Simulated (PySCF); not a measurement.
Gas-phase reaction: 6 AlHCl₂ ⇌ 4 AlCl₃ + Al₂H₆

Energies from PySCF, thermal terms from the rigid-rotor harmonic-oscillator model, ideal gas at 1 bar. † marks an energy on the PBE0/def2-TZVP geometry and frequencies; other levels use their own. All species are closed-shell singlets. AlHCl₂, Al₂H₆: computed as isolated molecules; such fragments, hydroxides, amides, oligomers or adducts are transient or little studied in the gas.

PBE/def2-SVP gives ΔH°(298 K) = -82 kJ.

Question: What do ωB97X-V/def2-TZVP†, PBE/def2-TZVP†, LDA/def2-TZVP† give?

Answer: ωB97X-V/def2-TZVP†: -85 kJ; PBE/def2-TZVP†: -80 kJ; LDA/def2-TZVP†: -114 kJ. For scale, ΔH°(298 K) is -82 kJ at this level, -81 kJ at ωB97M-V/def2-TZVP†, and runs from -114 to -29 kJ over the 19 levels computed († marks an energy on the PBE0/def2-TZVP geometry).
